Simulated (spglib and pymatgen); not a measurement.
Ta₃P: tetragonal, a = 10.1067 Å, b = 10.1067 Å, c = 5.0019 Å, α = 90.00°, β = 90.00°, γ = 90.00°.

Problem. Compute d for (-2 2 3) and (-2 1 2) and their interplanar angle.

Solution. d(-2 2 3) = 1.511 Å, d(-2 1 2) = 2.188 Å, angle between normals 9.2°; both lie in the zone [1 -2 2].

Problem. Compute d for (331) and (1 -2 2) and their interplanar angle.

Solution. d(331) = 2.151 Å, d(1 -2 2) = 2.188 Å, angle between normals 76.2°; both lie in the zone [8 -5 -9].

Problem. Give the spacings of the planes (021) and (-2 3 3) and the angle between them.

Solution. d(021) = 3.555 Å, d(-2 3 3) = 1.433 Å, angle between normals 24.5°; both lie in the zone [3 -2 4].

Structure: Materials Project mp-567846, relaxed with DFT. (spglib and pymatgen; tolerance 0.01 Å.)
